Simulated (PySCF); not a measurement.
Constitutional and geometric isomers with formula C3H4O2. Gas-phase values, no solvent. One relaxed conformer stands for each flexible species; it need not be the lowest. Strings in code marks are SMILES.

The four lowest singlet excitations (Tamm–Dancoff). Method: PySCF 2.14.0 with B3LYP-D3(BJ)/def2-TZVP. B3LYP has the VWN-RPA correlation part, as in Gaussian. Excitations are Tamm–Dancoff values on a coarser integration grid. The basis has no diffuse functions, so Rydberg states are missing or too high.

| state | energy (eV) | wavelength (nm) | oscillator strength |
|---|---|---|---|
| S1 | 4.18 | 296 | 0.000 |
| S2 | 5.87 | 211 | 0.014 |
| S3 | 7.19 | 172 | 0.195 |
| S4 | 7.86 | 158 | 0.023 |

Question: Say which member gives these states.
(A) `O=C[C@@H]1CO1` (O–C–C–O torsion 155°)
(B) `O=C/C=C/O` (O–C–C–C torsion 0°, C–C–O–H torsion 0°)
(C) `C=CC(=O)O` (C–C–C–O torsion 180°, O–C–O–H torsion 0°)
(D) `O=C/C=C\O` (O–C–C–C torsion 0°, C–C–O–H torsion 0°)

Answer: A, `O=C[C@@H]1CO1` (O–C–C–O torsion 155°)
